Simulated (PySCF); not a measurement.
Gas-phase reaction: 2 SnH2Cl2 + Cl2 = 2 SnHCl3 + 2 H

Energies from PySCF (xtb for GFN2), thermal terms from the rigid-rotor harmonic-oscillator model, ideal gas at 1 bar. † marks an energy on the PBE0/def2-TZVP geometry and frequencies; other levels use their own. CCSD(T) freezes the core. Open shells (unrestricted): H (multiplicity 2); the rest are closed-shell singlets. GFN2 has no spin-polarisation term. Sn: scalar-relativistic def2 core potential, no spin-orbit coupling. SnH2Cl2, SnHCl3: computed as isolated molecules; such fragments, hydroxides, amides, oligomers or adducts are transient or little studied in the gas. CCSD(T) isn't extrapolated to the basis-set limit; its ΔH°(298 K) is 80.7 kJ in def2-SVP and 111.6 kJ in def2-TZVPP. The harmonic model lacks anharmonicity and excited electronic states, which grow with temperature; levels with a mode under 35 cm⁻¹ are left out. Soft modes under 120 cm⁻¹ make the harmonic entropy rough for SnH2Cl2, SnHCl3.

ΔH° and ΔS° at 298 K: CCSD(T)/def2-SVP† 81 kJ, 69 J/K; GFN2-xTB 277 kJ, 77 J/K; M06-2X/def2-TZVP† 87 kJ, 69 J/K; PBE0/def2-SVP† 85 kJ, 69 J/K; r2SCAN/def2-TZVP† 98 kJ, 69 J/K.

**Question.** With the heat capacities included, give log10 K (1 bar) at 600, 1200, 1400, 1800, 2500 K from CCSD(T)/def2-SVP†, GFN2-xTB, M06-2X/def2-TZVP†, PBE0/def2-SVP†, r2SCAN/def2-TZVP†.

**Answer.** 
```json
[
 {"T (K)": "600", "CCSD(T)/def2-SVP†": "-3.1", "GFN2-xTB": "-19.8", "M06-2X/def2-TZVP†": "-3.7", "PBE0/def2-SVP†": "-3.5", "r2SCAN/def2-TZVP†": "-4.7"},
 {"T (K)": "1200", "CCSD(T)/def2-SVP†": "0.9", "GFN2-xTB": "-7.2", "M06-2X/def2-TZVP†": "0.7", "PBE0/def2-SVP†": "0.7", "r2SCAN/def2-TZVP†": "0.2"},
 {"T (K)": "1400", "CCSD(T)/def2-SVP†": "1.5", "GFN2-xTB": "-5.4", "M06-2X/def2-TZVP†": "1.3", "PBE0/def2-SVP†": "1.4", "r2SCAN/def2-TZVP†": "0.9"},
 {"T (K)": "1800", "CCSD(T)/def2-SVP†": "2.4", "GFN2-xTB": "-3.0", "M06-2X/def2-TZVP†": "2.2", "PBE0/def2-SVP†": "2.3", "r2SCAN/def2-TZVP†": "1.9"},
 {"T (K)": "2500", "CCSD(T)/def2-SVP†": "3.2", "GFN2-xTB": "-0.5", "M06-2X/def2-TZVP†": "3.1", "PBE0/def2-SVP†": "3.2", "r2SCAN/def2-TZVP†": "2.9"}
]
```
